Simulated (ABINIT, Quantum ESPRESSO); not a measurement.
An ABINIT input for a self-consistent single point of FeCuS₂ (R3m, 4 atoms in the cell) (DFT, LDA (PW92), plane waves, PAW (JTH v2.0 LDA PAW)):

```
# FeCuS2, JTH v2.0 LDA PAW
pp_dirpath "./"
pseudos "Fe.LDA_PW-JTH.xml, Cu.LDA_PW-JTH.xml, S.LDA_PW-JTH.xml"
acell 3*1.0
rprim
         3.2218318301    1.8601254744   11.1939495465
        -3.2218318301    1.8601254744   11.1939495465
        -0.0000000000   -3.7202509488   11.1939495465
natom 4
ntypat 3
znucl 26 29 16
typat 1 2 3 3
xred
         0.0006300000    0.0006300000    0.0006300000
         0.8539770000    0.8539770000    0.8539770000
         0.7306470000    0.7306470000    0.7306470000
         0.2617400000    0.2617400000    0.2617400000
ecut 30
pawecutdg 60
pawxcdev 0
nsppol 2
spinat
      0 0 4
      0 0 0
      0 0 0
      0 0 0
occopt 3
tsmear 0.00183747
nband 34
kptopt 1
ngkpt 7 7 7
nshiftk 1
shiftk 0 0 0
nstep 50
tolvrs 1.0e-10
prtwf 0
prtden 0
enunit 2
```

Q: Translate this input to Quantum ESPRESSO.

A: This is the input that was run; spellings and numerical settings could be chosen otherwise.

```fortran
&CONTROL
    calculation = 'scf',
    prefix = 'scf',
    outdir = './work',
    pseudo_dir = './',
    verbosity = 'high',
    tprnfor = .true.,
    tstress = .true.,
/
&SYSTEM
    ibrav = 0,
    nat = 4,
    ntyp = 3,
    ecutwfc = 55,
    ecutrho = 330,
    occupations = 'smearing',
    smearing = 'fd',
    degauss = 0.0036749,
    nspin = 2,
    starting_magnetization(1) = 0.500,
/
&ELECTRONS
    conv_thr = 1.0d-9,
    mixing_beta = 0.3,
/
ATOMIC_SPECIES
Fe    55.8450  Fe.pz-n-kjpaw_psl.1.0.0.UPF
Cu    63.5460  Cu.pz-dn-kjpaw_psl.1.0.0.UPF
S     32.0600  S.pz-n-kjpaw_psl.1.0.0.UPF
CELL_PARAMETERS {angstrom}
   1.70491998     0.98433601     5.92358300
  -1.70491998     0.98433601     5.92358300
   0.00000000    -1.96867202     5.92358300
ATOMIC_POSITIONS {crystal}
Fe    0.00063000    0.00063000    0.00063000
Cu    0.85397700    0.85397700    0.85397700
S     0.73064700    0.73064700    0.73064700
S     0.26174000    0.26174000    0.26174000
K_POINTS {automatic}
7 7 7  0 0 0
```

Basis settings and potentials, where a program has them, do not carry over. This input uses DFT, LDA (PZ), plane waves, PSlibrary PAW (LDA) pseudopotentials. LDA parametrisations can differ slightly between programs.

The starting cell comes from a database of computed structures (which also holds hypothetical and non-ambient phases and stackings), without a prior relaxation at this level.
